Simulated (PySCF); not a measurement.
SMILES CCCB(OC)OC (GFN2-xTB optimised geometry):

```
21

B     -0.804    -0.353     0.000
O     -1.592     0.759     0.000
C     -1.104     2.075    -0.036
H     -0.572     2.270    -0.971
H     -1.964     2.743     0.034
H     -0.427     2.271     0.800
O     -1.418    -1.557     0.023
C     -2.823    -1.682     0.058
H     -3.282    -1.130    -0.765
H     -3.058    -2.743    -0.031
H     -3.219    -1.293     0.999
C      0.800    -0.353     0.000
C      1.376    -0.304     1.423
C      2.900    -0.305     1.420
H      1.199     0.494    -0.564
H      1.166    -1.260    -0.482
H      1.017     0.593     1.935
H      1.011    -1.168     1.980
H      3.277    -1.203     0.934
H      3.286    -0.275     2.436
H      3.282     0.560     0.881
```

Method: PBE0/def2-SVP run with PySCF.

What are the frontier orbital energies and the dipole moment?

HOMO-2 -8.89 eV, HOMO-1 -8.00 eV, HOMO -7.98 eV, LUMO 1.34 eV, LUMO+1 1.78 eV; dipole moment 1.44 D.

On the same geometry PySCF with PBE/def2-SVP gives HOMO-2 -7.21 eV, HOMO-1 -6.48 eV, HOMO -6.39 eV, LUMO 0.37 eV, LUMO+1 0.90 eV; dipole moment 1.38 D.

Meta-Löwdin charges at PBE0/def2-SVP: B1 0.41, O2 -0.39, C3 -0.07, H4 0.10, H5 0.11, H6 0.09, O7 -0.38, C8 -0.08, H9 0.10, H10 0.11, H11 0.10, C12 -0.31, C13 -0.15, C14 -0.30, H15 0.09, H16 0.10, H17 0.08, H18 0.09, H19 0.10, H20 0.10, H21 0.09.
